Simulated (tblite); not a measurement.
H2I2Si, charge +1, doublet, at the geometry of the source list (a state made from the parent by changing its charge; the spin is typed, not shown lowest); IPEA1-xTB in tblite.

tblite was given this input:
```
$ tblite run mol.xyz --method ipea1 --charge 1 --spin 1 --json tblite.json --no-restart

# file mol.xyz
5

Si    -0.00390000    -0.26580000     0.00550000
I      2.01550000     1.13410000     0.00510000
I     -1.98110000     1.19200000    -0.05340000
H     -0.03290000    -1.00430000     1.25140000
H      0.00240000    -1.05600000    -1.20860000
```

Problem. What does tblite print? Leave out banner, timings and long lists.

Solution. 
```
xTB calculator
 | screened Coulomb repulsion
 | Coulomb electrostatics
 |  * isotropic Klopman-Ohno-Mataga-Nishimoto electrostatics
 |  * onsite third-order electrostatics
 | DFT-D3(BJ) dispersion correction

halogen bonding energy    0.0000000000000E+00 Eh
repulsion energy          5.4534412164477E-02 Eh
dispersion energy        -2.2493232250600E-03 Eh
number of electrons       1.9000000000000E+01 e
integral cutoff           4.0000000000000E+01 bohr

------------------------------------------------------------
  cycle        total energy    energy error   density error
------------------------------------------------------------
      1     -10.53893669249  -1.0591222E+01   3.8182679E-01
      2     -10.47344367408   6.5493018E-02   2.5111316E-01
      3     -10.42606263186   4.7381042E-02   2.8874871E-01
      4     -10.55296317350  -1.2690054E-01   9.7235667E-02
      5     -10.55451878497  -1.5556115E-03   7.1387953E-02
      6     -10.51586555748   3.8653227E-02   1.4588280E-01
      7     -10.56265511677  -4.6789559E-02   2.6962674E-02
      8     -10.56370792015  -1.0528034E-03   1.5694816E-02
      9     -10.56424386182  -5.3594167E-04   1.2892366E-03
     10     -10.56423182559   1.2036232E-05   2.3561219E-03
     11     -10.56424120114  -9.3755486E-06   1.1937514E-03
     12     -10.56424405073  -2.8495893E-06   3.5314591E-04
     13     -10.56424429124  -2.4051692E-07   4.2869977E-05
     14     -10.56424429454  -3.2964795E-09   2.2247764E-05
     15     -10.56424429567  -1.1337900E-09   2.8392214E-07
------------------------------------------------------------

electronic energy        -1.0616529384614E+01 Eh
total energy             -1.0564244295675E+01 Eh

Post processing:
 | Mayer-Wiberg bond orders

[Info] JSON dump of results written to 'tblite.json'
```
